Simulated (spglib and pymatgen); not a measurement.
# Ag₂PdO₂ in Immm

Space group Immm (No. 71); a = 3.0573 Å, b = 4.5961 Å, c = 10.2113 Å, α = β = γ = 90.00°

```json
[
 {"atom": "Ag", "site": "4i", "symmetry": "mm2", "x": "0.0000", "y": "0.0000", "z": "0.3594"},
 {"atom": "Pd", "site": "2a", "symmetry": "mmm", "x": "0.0000", "y": "0.0000", "z": "0.0000"},
 {"atom": "O", "site": "4j", "symmetry": "mm2", "x": "0.5000", "y": "0.0000", "z": "0.1371"}
]
```

### Question
List all atoms of the conventional cell.

### Answer
10 atoms, in fractional coordinates:

| atom | x | y | z |
|---|---|---|---|
| Ag | 0.0000 | 0.0000 | 0.3594 |
| Ag | 0.0000 | 0.0000 | 0.6406 |
| Ag | 0.5000 | 0.5000 | 0.1406 |
| Ag | 0.5000 | 0.5000 | 0.8594 |
| Pd | 0.0000 | 0.0000 | 0.0000 |
| Pd | 0.5000 | 0.5000 | 0.5000 |
| O | 0.0000 | 0.5000 | 0.3629 |
| O | 0.0000 | 0.5000 | 0.6371 |
| O | 0.5000 | 0.0000 | 0.1371 |
| O | 0.5000 | 0.0000 | 0.8629 |

Structure: Materials Project mp-5495, relaxed with DFT. (spglib and pymatgen; tolerance 0.01 Å.)
